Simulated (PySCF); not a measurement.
Gas-phase reaction: 2 WF5OH + 3 WO2(OH)2 = 5 WO2F2 + 4 H2O

Energies from PySCF, thermal terms from the rigid-rotor harmonic-oscillator model, ideal gas at 1 bar. † marks an energy on the PBE0/def2-TZVP geometry and frequencies. All species are closed-shell singlets. W: scalar-relativistic def2 core potential, no spin-orbit coupling. No R ln 2 is added for the mirror-image form of WO2(OH)2. WF5OH, WO2F2: computed as isolated molecules; such fragments, hydroxides, amides, oligomers or adducts are transient or little studied in the gas. The harmonic model lacks anharmonicity and excited electronic states, which grow with temperature; levels with a mode under 35 cm⁻¹ are left out. Soft modes under 120 cm⁻¹ make the harmonic entropy rough for WF5OH.

ΔH° and ΔS° at 298 K: BLYP/def2-TZVP† 146 kJ, 553 J/K; HF/def2-TZVP† 233 kJ, 553 J/K; r2SCAN/def2-TZVP† 278 kJ, 553 J/K; ωB97M-V/def2-TZVP† 258 kJ, 553 J/K; ωB97X-V/def2-TZVP† 253 kJ, 553 J/K.

With the heat capacities included, give log10 K (1 bar) at 600, 800, 1200, 1800, 2500 K from BLYP/def2-TZVP†, HF/def2-TZVP†, r2SCAN/def2-TZVP†, ωB97M-V/def2-TZVP†, ωB97X-V/def2-TZVP†.


| T (K) | BLYP/def2-TZVP† | HF/def2-TZVP† | r2SCAN/def2-TZVP† | ωB97M-V/def2-TZVP† | ωB97X-V/def2-TZVP† |
|---|---|---|---|---|---|
| 600 | 15.6 | 8.0 | 4.1 | 5.8 | 6.3 |
| 800 | 18.2 | 12.5 | 9.6 | 10.8 | 11.2 |
| 1200 | 20.3 | 16.5 | 14.6 | 15.4 | 15.7 |
| 1800 | 21.2 | 18.7 | 17.4 | 18.0 | 18.1 |
| 2500 | 21.4 | 19.6 | 18.6 | 19.0 | 19.1 |
